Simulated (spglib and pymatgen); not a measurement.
**Ba$_{3}$CdIr$_{2}$O$_{9}$ structure problem**

```
CELL_PARAMETERS angstrom
      2.99345    -5.14923     0.00000
      2.99345     5.14923     0.00000
     -0.50963     0.00000    14.77589
ATOMIC_POSITIONS crystal
  Ba 0.67140 0.34060 0.08610
  Ba 0.32860 0.65940 0.91390
  Ba 0.65940 0.32860 0.41390
  Ba 0.34060 0.67140 0.58610
  Ba 0.00240 0.99760 0.25000
  Ba 0.99760 0.00240 0.75000
  Cd 0.00000 0.00000 0.00000
  Cd 0.00000 0.00000 0.50000
  Ir 0.34830 0.68270 0.16380
  Ir 0.65170 0.31730 0.83620
  Ir 0.31730 0.65170 0.33620
  Ir 0.68270 0.34830 0.66380
  O  0.60410 0.79210 0.42550
  O  0.39590 0.20790 0.57450
  O  0.20790 0.39590 0.07450
  O  0.79210 0.60410 0.92550
  O  0.48790 0.51210 0.25000
  O  0.51210 0.48790 0.75000
  O  0.21290 0.86410 0.09120
  O  0.78710 0.13590 0.90880
  O  0.13590 0.78710 0.40880
  O  0.86410 0.21290 0.59120
  O  0.67530 0.85470 0.09990
  O  0.32470 0.14530 0.90010
  O  0.14530 0.32470 0.40010
  O  0.85470 0.67530 0.59990
  O  0.48800 0.97340 0.26100
  O  0.51200 0.02660 0.73900
  O  0.02660 0.51200 0.23900
  O  0.97340 0.48800 0.76100
```

Give it as an XYZ file.


```xyz
30
Lattice="2.9935 -5.1492 0.0000 2.9935 5.1492 0.0000 -0.5096 0.0000 14.7759" Properties=species:S:1:pos:R:3 pbc="T T T"
Ba     2.9855    -1.7034     1.2722
Ba     2.4918     1.7034    13.5037
Ba     2.7466    -1.7034     6.1157
Ba     2.7307     1.7034     8.6602
Ba     2.8660     5.1245     3.6940
Ba     2.6112    -5.1245    11.0819
Cd     0.0000     0.0000     0.0000
Cd    -0.2548     0.0000     7.3879
Ir     3.0028     1.7219     2.4203
Ir     2.4745    -1.7219    12.3556
Ir     2.7293     1.7219     4.9677
Ir     2.7480    -1.7219     9.8082
O      3.9626     0.9681     6.2871
O      1.5147    -0.9681     8.4888
O      1.7695     0.9681     1.1008
O      3.7078    -0.9681    13.6751
O      2.8660     0.1246     3.6940
O      2.6112    -0.1246    11.0819
O      3.1775     3.3532     1.3476
O      2.2998    -3.3532    13.4283
O      2.5546     3.3532     6.0404
O      2.9227    -3.3532     8.7355
O      4.5291     0.9238     1.4761
O      0.9482    -0.9238    13.2998
O      1.2030     0.9238     5.9118
O      4.2743    -0.9238     8.8641
O      4.2416     2.4994     3.8565
O      1.2357    -2.4994    10.9194
O      1.4905     2.4994     3.5314
O      3.9868    -2.4994    11.2445
```

Structure: Materials Project mp-1214618, relaxed with DFT. Worked out with spglib and pymatgen to 0.01 Å.
